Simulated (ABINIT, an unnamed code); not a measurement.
Planning a run of ABINIT 10.8.3 on KHgF3 (Cmmm). The input:

```
acell 3*1.0 Angstrom
rprim 
  3.100000000000 -3.140000000000 0.000000000000
  3.100000000000 3.140000000000 0.000000000000
  0.000000000000 0.000000000000 4.405000000000
ntypat 3
znucl 19 80 9
natom 5
typat 1 2 3 3 3
xred 
  0.000000000000 0.000000000000 0.500000000000
  0.500000000000 0.500000000000 0.000000000000
  0.500000000000 0.500000000000 0.500000000000
  0.500000000000 0.000000000000 0.000000000000
  0.000000000000 0.500000000000 0.000000000000
pp_dirpath "pseudos"
pseudos "K.upf, Hg.upf, F.upf"
ecut 36
ngkpt 6 6 6
nshiftk 1
shiftk 0 0 0
kptopt 1
chksymbreak 0
nband 31
occopt 1
tolvrs 1e-10
nstep 60
prtwf 0
optforces 0
optstress 0
indata_prefix "in"
outdata_prefix "out"
tmpdata_prefix "tmp"
```

```sh
OMP_NUM_THREADS=1 mpirun -n 4 abinit run.abi > log
```

Question: How long will it take on 4 MPI ranks of Intel Xeon Platinum 8488C (Sapphire Rapids), shared host, and how much memory?

It took 2.3 min; on shared hardware allow 69 s to 4.6 min. Peak host memory was 0.51 GiB.

[Paths, hosts, dates, memory and timing lines, banners, echoed tables and standing remarks are left out of the program output.]

[Logs are printed without paths, hosts, clocks, repeated set-up lines and the standing remarks that a program may print on its own settings, such as how far it seeks lower states.]

[Runs of the session that timed out or met a known fault of the program may be left out.]

[Hosts, paths, dates, database ids (printed as entryN), source tags and the programs' standing remarks are cut or masked in the printed files.]

[G0W0 gaps are taken among the corrected bands and points alone; a level outside them can change the order at an edge.]

[Where the unnamed code stands beside ABINIT at settings called matched, ABINIT's density can come from a denser mesh and the files from another edition; pairs whose starting gaps differed by over 0.03 eV were left out, so agreement reads better than it is.]
